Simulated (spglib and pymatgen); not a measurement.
Space group I4₁/a, origin choice 1 (No. 88); a = b = 5.4402 Å, c = 11.9398 Å, α = β = γ = 90.00°

```tsv
atom	site	symmetry	x	y	z
Sr	4a	-4..	0.0000	0.0000	0.0000
W	4b	-4..	0.0000	0.0000	0.5000
O	16f	1	0.2644	0.1422	0.1670
```

### Question
Generate every atomic position in the conventional cell.

### Answer
24 atoms, in fractional coordinates:

```tsv
atom	x	y	z
Sr	0.0000	0.0000	0.0000
Sr	0.0000	0.5000	0.2500
Sr	0.5000	0.0000	0.7500
Sr	0.5000	0.5000	0.5000
W	0.0000	0.0000	0.5000
W	0.0000	0.5000	0.7500
W	0.5000	0.0000	0.2500
W	0.5000	0.5000	0.0000
O	0.1422	0.2356	0.4170
O	0.1422	0.7356	0.8330
O	0.2356	0.3578	0.6670
O	0.2356	0.8578	0.5830
O	0.2644	0.1422	0.1670
O	0.2644	0.6422	0.0830
O	0.3578	0.2644	0.9170
O	0.3578	0.7644	0.3330
O	0.6422	0.2356	0.3330
O	0.6422	0.7356	0.9170
O	0.7356	0.3578	0.0830
O	0.7356	0.8578	0.1670
O	0.7644	0.1422	0.5830
O	0.7644	0.6422	0.6670
O	0.8578	0.2644	0.8330
O	0.8578	0.7644	0.4170
```

Coordinates from mp-19163 of the Materials Project (computed, not measured). By spglib and pymatgen, symprec 0.01 Å.
